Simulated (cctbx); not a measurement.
## Symmetry from intensities

Cell: a = 9.0370 Å, b = 9.0370 Å, c = 4.8120 Å, α = 90.00°, β = 90.00°, γ = 90.00°. Expected content of the cell: Os16 Y2 Mn8.

Simulated single-crystal data (cctbx): Ag Kα, λ = 0.56087 Å, to d = 0.7 Å, 95 % of the full sphere, strongest reflection 40000 counts, noise from counting, a 3 % proportional error and a noise floor of 4 counts (s.d.); no absorption, some extinction.

Tests on the unmerged data give:

```text
4522 reflections to d = 0.702 A
centring   violations  <I/sigma> of those
    A       1038 of  2253      9.7
    B       1049 of  2254      9.7
    C        995 of  2247      9.6
    I          0 of  2262     -0.0
    R       1390 of  3017     10.0
    F       1541 of  3377      9.7
Laue class    unique    Rint  (classes that these axes allow; Friedel mates merged)
I 1 2/m 1         633   0.023
I 1 1 2/m         663   0.023
I 2/m 1 1         634   0.023
I m m m           369   0.025
I 4/m             333   0.026
I 4/m m m         200   0.026
space group    extra absences  I>4sigma  <I/sigma>
I 4 2 2                 0          0         -  acentric
I 4 m m                 0          0         -  acentric
I -4 m 2                0          0         -  acentric
I -4 2 m                0          0         -  acentric
I 4/m m m               0          0         -  centric
Wilson B = 0.91 A^2   <|E^2-1|> = 0.799 (0.968 centric, 0.736 acentric)   E^2>4: 0.5 %
shell (A)         n   <I/sigma>
 6.39 - 1.41     33     64.1
 1.41 - 1.12     25     74.2
 1.12 - 0.98     23     64.2
 0.98 - 0.89     23     64.9
 0.89 - 0.83     23     71.2
 0.83 - 0.78     24     56.7
 0.78 - 0.74     24     54.1
 0.74 - 0.71     25     54.0
```

**Question.** What are the lattice type, the Laue class and the likely space group?

The reflections that I centring forbids are absent (⟨I/σ⟩ near 0), so the lattice is I.

Rint stays low (0.023 to 0.026) up to I 4/m m m, the highest class in these axes.

5 settings pass the absence test. No glide or screw absences show, which leaves I 4 2 2, I 4 m m, I -4 m 2, I -4 2 m and I 4/m m m.

⟨|E²−1|⟩ = 0.799 leans to a non-centrosymmetric structure. Here that hint misleads: the statistic assumes many like atoms on general positions, and few, heavy or special-position atoms break it. The Wilson B of 0.91 Å² means U ≈ 0.0115 Å².

The true group is I4/mmm (no. 139), Laue class 4/mmm, centrosymmetric. The tables only narrow the choice to the tied entries; cell content, site symmetry and trial solutions must settle it.

This is a model crystal, built by substitution and not relaxed, with assumed displacement parameters.

Run time: 0.28 s on 1 thread of AMD EPYC 7R13 (Zen 3), shared host (cctbx, space-group search, YMn4Os8).

[Logs are printed without paths, hosts, clocks, repeated set-up lines and the standing remarks that a program may print on its own settings, such as how far it seeks lower states.]
